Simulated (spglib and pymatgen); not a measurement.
**Ba(GeRh)₂: a form to analyse**

Space group I4/mmm (No. 139); a = 4.1849 Å, b = 4.1849 Å, c = 12.3285 Å, α = 90.00°, β = 90.00°, γ = 90.00°

```json
[
 {"atom": "Ba", "site": "2a", "symmetry": "4/mmm", "x": "0.0000", "y": "0.0000", "z": "0.0000"},
 {"atom": "Ge", "site": "4e", "symmetry": "4mm", "x": "0.0000", "y": "0.0000", "z": "0.3505"},
 {"atom": "Rh", "site": "4d", "symmetry": "-4m2", "x": "0.0000", "y": "0.5000", "z": "0.2500"}
]
```

**Question.** Which lines does a powder of this crystal give with Cu Kα1 radiation (λ = 1.54056 Å)?

**Answer.** Simulated powder pattern, Cu Kα1, λ = 1.54056 Å (kinematic, ideal powder, no thermal factors, no anomalous dispersion; the 30 strongest lines at most, above 1 %, up to 2θ = 90°):

```tsv
2θ (°)	I/Imax (%)	hkl
14.36	34	(002)
22.42	5.0	(101)
28.95	19	(004)
30.18	3.2	(110)
30.46	100	(103)
33.57	92	(112)
42.31	22	(114)
42.52	9.5	(105)
43.20	62	(200)
45.75	6.7	(202)
49.20	1.2	(211)
52.84	13	(204)
53.78	40	(213)
54.31	54	(116)
59.98	7.2	(008)
62.22	6.1	(215)
62.75	20	(220)
64.74	2.2	(222)
70.55	5.4	(224)
71.34	8.4	(303)
72.55	5.0	(109)
73.07	18	(312)
76.74	14	(208)
77.33	1.1	(0 0 10)
78.61	6.5	(314)
78.75	1.6	(305)
85.20	2.6	(1 1 10)
87.20	10	(323)
87.63	28	(316)
88.35	6.2	(219)
```

Structure: Materials Project mp-10698, relaxed with DFT. (spglib and pymatgen; tolerance 0.01 Å.)
